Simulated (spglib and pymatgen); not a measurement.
```cif
data_H8F2Na2Ni2O12S2
_chemical_formula_sum 'Na2 Ni2 H8 S2 O12 F2'
_space_group_name_H-M_alt 'P 1'
_space_group_IT_number 1
_cell_length_a 5.75888
_cell_length_b 7.30325
_cell_length_c 7.27049
_cell_angle_alpha 90.000
_cell_angle_beta 112.852
_cell_angle_gamma 90.000
loop_
_space_group_symop_operation_xyz
  'x, y, z'
loop_
_atom_site_label
_atom_site_type_symbol
_atom_site_fract_x
_atom_site_fract_y
_atom_site_fract_z
_atom_site_occupancy
Na1 Na 0.13160 0.75000 0.70130 1
Na2 Na 0.86840 0.25000 0.29870 1
Ni1 Ni 0.50000 0.00000 0.50000 1
Ni2 Ni 0.50000 0.50000 0.50000 1
H1 H 0.21000 0.41070 0.13330 1
H2 H 0.79000 0.58930 0.86670 1
H3 H 0.79000 0.91070 0.86670 1
H4 H 0.21000 0.08930 0.13330 1
H5 H 0.07650 0.92880 0.20120 1
H6 H 0.92350 0.07120 0.79880 1
H7 H 0.92350 0.42880 0.79880 1
H8 H 0.07650 0.57120 0.20120 1
S1 S 0.64510 0.75000 0.19450 1
S2 S 0.35490 0.25000 0.80550 1
O1 O 0.69900 0.91710 0.32480 1
O2 O 0.30100 0.08290 0.67520 1
O3 O 0.30100 0.41710 0.67520 1
O4 O 0.69900 0.58290 0.32480 1
O5 O 0.83430 0.75000 0.09530 1
O6 O 0.16570 0.25000 0.90470 1
O7 O 0.38730 0.75000 0.04450 1
O8 O 0.61270 0.25000 0.95550 1
O9 O 0.17260 0.45580 0.24660 1
O10 O 0.82740 0.54420 0.75340 1
O11 O 0.82740 0.95580 0.75340 1
O12 O 0.17260 0.04420 0.24660 1
F1 F 0.37410 0.75000 0.52410 1
F2 F 0.62590 0.25000 0.47590 1
```

Task: Find the space group, the conventional cell and the occupied Wyckoff positions.

Result: Monoclinic, point group 2/m, Pearson symbol mP28; the primitive cell holds 28 atoms. Sites, in one of the equivalent choices of origin:

Space group P2₁/m (No. 11); a = 5.7589 Å, b = 7.3033 Å, c = 7.2705 Å, α = γ = 90.00°, β = 112.85°

| atom | site | symmetry | x | y | z |
|---|---|---|---|---|---|
| Na | 2e | m | 0.8684 | 0.2500 | 0.2987 |
| Ni | 2d | -1 | 0.5000 | 0.5000 | 0.5000 |
| H | 4f | 1 | 0.2100 | 0.0893 | 0.1333 |
| H | 4f | 1 | 0.0765 | 0.5712 | 0.2012 |
| S | 2e | m | 0.3549 | 0.2500 | 0.8055 |
| O | 4f | 1 | 0.3010 | 0.0829 | 0.6752 |
| O | 2e | m | 0.1657 | 0.2500 | 0.9047 |
| O | 2e | m | 0.3873 | 0.7500 | 0.0445 |
| O | 4f | 1 | 0.1726 | 0.0442 | 0.2466 |
| F | 2e | m | 0.6259 | 0.2500 | 0.4759 |

Structure: Materials Project mp-1194067, relaxed with DFT. By spglib and pymatgen, symprec 0.01 Å.
